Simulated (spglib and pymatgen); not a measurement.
Space group P3m1 (No. 156); a = b = 4.703 Å, c = 7.294 Å, α = β = 90.00°, γ = 120.00°

```tsv
atom	site	symmetry	x	y	z
K	1a	3m.	0.0000	0.0000	0.1586
Na	1b	3m.	0.3333	0.6667	0.6895
B	1b	3m.	0.3333	0.6667	0.3396
B	1c	3m.	0.6667	0.3333	0.8492
H	1b	3m.	0.3333	0.6667	0.1712
H	1c	3m.	0.6667	0.3333	0.0171
H	3d	.m.	0.3818	0.1909	0.7919
H	3d	.m.	0.0482	0.5241	0.3945
```

Question: Do the factor-group analysis of the Γ-point phonons.

Answer: Point group 3m, 12 atoms in the primitive cell, 36 modes. Γ = 10A1 + 2A2 + 12E. Acoustic: A1 + E. IR active: 9A1 + 11E. Raman active: 9A1 + 11E. Silent: 2A2. (Labels as in phonopy's character tables, standard setting.)

The structure is the DFT-relaxed one (GGA, GGA+U or r2SCAN) of Materials Project entry mp-571414. Worked out with spglib and pymatgen to 0.01 Å.
